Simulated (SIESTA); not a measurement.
Worked example: self-consistent single point of HfB2 (P1, 3 atoms in the cell) in SIESTA.

Computed with GGA PBE, numerical atomic orbitals TZP, PseudoDojo PBE standard norm-conserving potentials (rewritten from UPF to PSML) (SIESTA).

The change in words: atoms moved at random. Reference geometry:
```
HfB2
1.0
    1.59528    -2.76310     0.00000
    1.59528     2.76310     0.00000
    0.00000     0.00000     3.53603
Hf B
1 2
Cartesian
  0.00000   0.00000   0.00000
  1.59528   0.92103   1.76801
  1.59528  -0.92103   1.76801
```

Reference input (self-consistent single point, DFT, GGA PBE, numerical atomic orbitals TZP, PseudoDojo PBE standard norm-conserving potentials (rewritten from UPF to PSML)): XC.functional = GGA; XC.authors = PBE; potentials = PseudoDojo PBE standard; PAO.BasisSize = TZP; PAO.EnergyShift = 0.01 Ry; MeshCutoff = 400 Ry; kgrid.MonkhorstPack = 10 10 8; OccupationFunction = MP; OccupationMPOrder = 0; ElectronicTemperature = 0.1 eV; MaxSCFIterations = 150; SCF.Mixer.Method = Pulay. This run's input differs from it in these lines:

```diff
@@ -18,5 +18,5 @@
 %block AtomicCoordinatesAndAtomicSpecies
-     0.000000000    0.000000000    0.000000000  1
-     0.333333330    0.666666670    0.500000000  2
-     0.666666670    0.333333330    0.500000000  2
+     0.007318000    0.017869000    0.003690000  1
+     0.317506000    0.648924000    0.501489000  2
+     0.675176000    0.333206000    0.494821000  2
 %endblock AtomicCoordinatesAndAtomicSpecies
```

Log, with long lists cut:

```
        iscf     Eharris(eV)        E_KS(eV)     FreeEng(eV)     dDmax    Ef(eV) dHmax(eV)
   scf:    1    -1677.171010    -1694.066528    -1694.068465  1.864155 -4.086823  8.670164
   scf:    2    -1698.734102    -1696.763863    -1696.765296  0.103535 -4.280455  3.764251
   scf:    3    -1697.429354    -1697.250970    -1697.252584  0.072196 -4.510785  0.400762
   scf:    4    -1697.253996    -1697.256886    -1697.258375  0.025474 -4.519953  0.349121
   scf:    5    -1697.264771    -1697.261920    -1697.263435  0.005487 -4.539974  0.072142
   scf:    6    -1697.262191    -1697.262093    -1697.263616  0.001869 -4.546593  0.011034
   scf:    7    -1697.262095    -1697.262097    -1697.263621  0.000295 -4.547724  0.003567
   scf:    8    -1697.262097    -1697.262098    -1697.263621  0.000205 -4.547412  0.003798
   scf:    9    -1697.262098    -1697.262098    -1697.263622  0.000086 -4.547728  0.000280
SCF Convergence by DM+H criterion
max |DM_out - DM_in|         :     0.0000860959
max |H_out - H_in|      (eV) :     0.0002802627
SCF cycle converged after 9 iterations

Using DM_out to compute the final energy and forces

siesta: E_KS(eV) =            -1697.2621

siesta: E_KS - E_eggbox =     -1697.2621

siesta: Atomic forces (eV/Ang):
     1   -0.730034   -0.557867   -0.252614
     2    1.221433   -0.008196    0.010392
     3   -0.491907    0.563256    0.240776
   Tot   -0.000507   -0.002807   -0.001445
   Max    1.221433
   Res    0.579008    sqrt( Sum f_i^2 / 3N )
   Max    1.221433    constrained

Stress tensor Voigt[x,y,z,yz,xz,xy] (kbar):       88.64       92.72       99.02       -2.09       -1.84       -1.48
(Free)E + p*V (eV/cell)    -1699.0821
Target enthalpy (eV/cell)    -1697.2636

   [... lines left out ...]
siesta: FreeEng =     -1697.263622
siesta: Cell volume =         31.172997 Ang**3
siesta:         -93.46223855       -109.65462269  kBar
   [... lines left out ...]

              0.053
   3  3.716   0.355  -0.083   0.665   0.351   0.516   0.358   0.278   0.004
              0.284   0.179   0.374   0.168   0.052   0.051   0.057   0.054

              0.054

mulliken: Qtot =       18.000

Mulliken Atomic Populations:
Atom #   charge [q] valence [e]  Species
     1     1.433690   10.566310  Hf
     2    -0.717478    3.717478  B
     3    -0.716212    3.716212  B
 Total     0.000000
```

The run converged in 9 iterations. Against the reference run the free energy goes up by 22.6 meV/atom, the pressure goes from -9.96 to -9.35 GPa and the largest force goes from 0.000 to 1.222 eV/Å.

The starting cell has typed, rounded lattice constants, without a prior relaxation at this level. Its lattice was rescaled by a random factor within 2.5 % of one. For this run, on top of that: atoms moved at random. Values carry the incompleteness of an atom-centred basis. With a pressure of about -9 GPa the cell is away from its equilibrium volume at this level. Forces in this geometry exceed 1 eV/Å.

Cost on one core of a shared machine: roughly 60 s.
